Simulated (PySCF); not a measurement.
Gas-phase reaction: InCH₃ + 2 H₂ + 2 CH = In(CH₃)₃

Method: PySCF energies plus ideal-gas RRHO corrections (1 bar). † marks an energy on the PBE0/def2-TZVP geometry and frequencies; other levels use their own. Open shells (unrestricted): CH (multiplicity 2, electronic degeneracy 4); the rest are closed-shell singlets. Spin-orbit splitting is ignored; it lowers the true energy and changes the entropy of CH. B3LYP is the form with VWN-RPA correlation. In: scalar-relativistic def2 core potential, no spin-orbit coupling. Methyl groups turn as free rotors in In(CH₃)₃. InCH₃: computed as isolated molecules; such fragments, hydroxides, amides, oligomers or adducts are transient or little studied in the gas. The harmonic model lacks anharmonicity and excited electronic states, which grow with temperature; levels with a mode under 35 cm⁻¹ are left out. Soft modes under 120 cm⁻¹ make the harmonic entropy rough for In(CH₃)₃. Warning, spin contamination: CH (B3LYP/def2-TZVP†, BLYP/def2-TZVP†, M06-2X/def2-TZVP†, PBE/def2-SVP).

ΔH° and ΔS° at 298 K: B3LYP/def2-TZVP† -1220 kJ, -515 J/K; BLYP/def2-TZVP† -1187 kJ, -515 J/K; M06-2X/def2-TZVP† -1284 kJ, -515 J/K; PBE/def2-SVP -1342 kJ, -515 J/K.

Q: With the heat capacities included, give log10 K (1 bar) at 600, 1200, 1400, 1800, 2500 K from B3LYP/def2-TZVP†, BLYP/def2-TZVP†, M06-2X/def2-TZVP†, PBE/def2-SVP.

A: 
| T (K) | B3LYP/def2-TZVP† | BLYP/def2-TZVP† | M06-2X/def2-TZVP† | PBE/def2-SVP |
|---|---|---|---|---|
| 600 | 78.9 | 76.0 | 84.4 | 89.5 |
| 1200 | 25.3 | 23.9 | 28.1 | 30.7 |
| 1400 | 17.7 | 16.4 | 20.0 | 22.3 |
| 1800 | 7.5 | 6.6 | 9.4 | 11.2 |
| 2500 | -2.3 | -2.9 | -0.9 | 0.4 |
